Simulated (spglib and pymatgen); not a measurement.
# TiNbFe4: a form to analyse

```cif
data_Fe8Nb2Ti2
_chemical_formula_sum 'Ti2 Nb2 Fe8'
_space_group_name_H-M_alt 'P-3m1'
_space_group_IT_number 164
_space_group_name_Hall '-P 3 2"'
_cell_length_a 4.73576
_cell_length_b 4.73576
_cell_length_c 7.84504
_cell_angle_alpha 90.000
_cell_angle_beta 90.000
_cell_angle_gamma 120.000
loop_
_atom_site_label
_atom_site_type_symbol
_atom_site_symmetry_multiplicity
_atom_site_Wyckoff_symbol
_atom_site_fract_x
_atom_site_fract_y
_atom_site_fract_z
_atom_site_occupancy
Ti1 Ti 2 d 0.33333 0.66667 0.06126 1
Nb1 Nb 2 d 0.33333 0.66667 0.42904 1
Fe1 Fe 1 b 0.00000 0.00000 0.50000 1
Fe2 Fe 1 a 0.00000 0.00000 0.00000 1
Fe3 Fe 6 i 0.34058 0.17029 0.24720 1
```

List the strongest reflections for Fe Kα radiation (λ = 1.93735 Å).

Simulated powder pattern, Fe Kα, λ = 1.93735 Å (kinematic, ideal powder, no thermal factors, no anomalous dispersion; the 30 strongest lines at most, above 1 %, up to 2θ = 90°):

| 2θ (°) | d (Å) | I/Imax (%) | hkl |
|---|---|---|---|
| 14.19 | 7.845 | 17 | (0001) |
| 27.32 | 4.101 | 1.4 | (1 0 -1 0) |
| 28.59 | 3.923 | 1.5 | (0002) |
| 30.91 | 3.635 | 5.6 | (1 0 -1 1)+(0 1 -1 1) |
| 39.96 | 2.835 | 9.8 | (0 1 -1 2)+(1 0 -1 2) |
| 48.30 | 2.368 | 38 | (1 1 -2 0) |
| 50.59 | 2.267 | 6.1 | (1 1 -2 1) |
| 52.12 | 2.205 | 87 | (0 1 -1 3)+(1 0 -1 3) |
| 56.38 | 2.051 | 12 | (2 0 -2 0) |
| 57.09 | 2.027 | 100 | (1 1 -2 2) |
| 58.45 | 1.984 | 87 | (2 0 -2 1)+(0 2 -2 1) |
| 59.20 | 1.961 | 16 | (0004) |
| 64.42 | 1.817 | 17 | (0 2 -2 2)+(2 0 -2 2) |
| 66.39 | 1.769 | 14 | (1 0 -1 4)+(0 1 -1 4) |
| 73.78 | 1.614 | 1.2 | (0 2 -2 3)+(2 0 -2 3) |
| 79.13 | 1.521 | 1.0 | (1 2 -3 1)+(2 1 -3 1) |
| 82.75 | 1.465 | 2.4 | (1 0 -1 5)+(0 1 -1 5) |
| 84.43 | 1.442 | 3.5 | (1 2 -3 2)+(2 1 -3 2) |
| 86.22 | 1.417 | 2.3 | (2 0 -2 4)+(0 2 -2 4) |

Coordinates from mp-1216848 of the Materials Project (computed, not measured). (spglib and pymatgen; tolerance 0.01 Å.)
